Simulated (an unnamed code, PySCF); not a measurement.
C2H3BF2O. Atoms are numbered in the order given.

```xyz
9

F      2.0003    -0.2677     0.3568
B      0.7274    -0.3164     0.0327
O     -0.0659    -1.4199     0.0555
C     -1.2373    -0.6155    -0.3143
C     -0.4159     0.6821    -0.4737
F     -0.7962     1.7219     0.3476
H     -1.7104    -1.0228    -1.2205
H     -1.9583    -0.5678     0.5152
H     -0.3583     1.0444    -1.5135
```
Charge 0, spin multiplicity 1.

Geometry: B3LYP-D3(BJ)/def2-SVP. The structure was generated by enumeration; whether it is a known compound was not checked.

Vertical ionisation energy (IE) and electron affinity (EA) in eV. Rows of orbital energies are one-electron estimates. Where ΔSCF, EOM or ADC give a negative EA the extra electron is unbound and the value depends on the basis.

```json
[
 {"level": "−ε(HOMO), −ε(LUMO), HF/def2-TZVP (PySCF)", "IE": "12.73", "EA": "-3.20"},
 {"level": "−ε(HOMO), −ε(LUMO), PBE/def2-TZVP (PySCF)", "IE": "7.17", "EA": "1.32"},
 {"level": "ΔSCF, PBE0/def2-SVPD (unnamed code), final states of multiplicity 2 and 2", "IE": "11.39", "EA": "-1.33"},
 {"level": "ΔSCF, PBE/def2-SVPD (unnamed code), final states of multiplicity 2 and 2", "IE": "(withheld)", "EA": "(withheld)"}
]
```

### Question
Fill in the missing entries. (Estimate from the structure and the level; the computed values follow.)

### Answer

- ΔSCF, PBE/def2-SVPD (unnamed code), final states of multiplicity 2 and 2, IE: 10.86
- ΔSCF, PBE/def2-SVPD (unnamed code), final states of multiplicity 2 and 2, EA: -1.15

### Question
What vertical singlet–triplet gap does ΔSCF give with PBE0/def2-SVPD (unnamed code) and with PBE/def2-SVPD (unnamed code)? (An estimate is asked for; the answer gives what the named calculation found.)

### Answer
6.04 and 5.57 eV (triplet above singlet where positive).
